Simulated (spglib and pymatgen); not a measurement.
## Tl$_{3}$VSe$_{4}$ in I-43m

Space group I-43m (No. 217); a = b = c = 7.839 Å, α = β = γ = 90.00°

```
atom  site  symmetry       x       y       z
----  ----  --------  ------  ------  ------
V       2a      -43m  0.0000  0.0000  0.0000
Tl      6b     -42.m  0.0000  0.0000  0.5000
Se      8c       .3m  0.3319  0.3319  0.3319
```

All V atoms are moved by 0.15 Å along [010], the rest is kept.

Question: What space group results, and how do the sites split?

Answer: Orthorhombic, point group mm2 (order 4, from 24), Pearson symbol oF32. (No energy is implied.) Sites in one of the equivalent settings:

Space group Fmm2 (No. 42); a = 11.086 Å, b = 11.086 Å, c = 7.839 Å, α = 90.00°, β = 90.00°, γ = 90.00°

```
atom  site  symmetry       x       y       z
----  ----  --------  ------  ------  ------
V       4a       mm2  0.0000  0.0000  0.0191
Tl      8b       ..2  0.2500  0.2500  0.0000
Tl      4a       mm2  0.5000  0.5000  0.5000
Se      8c       m..  0.0000  0.3319  0.3319
Se      8d       .m.  0.1681  0.0000  0.1681
```

Structure: Materials Project mp-1025549, relaxed with DFT. By spglib and pymatgen, symprec 0.01 Å.
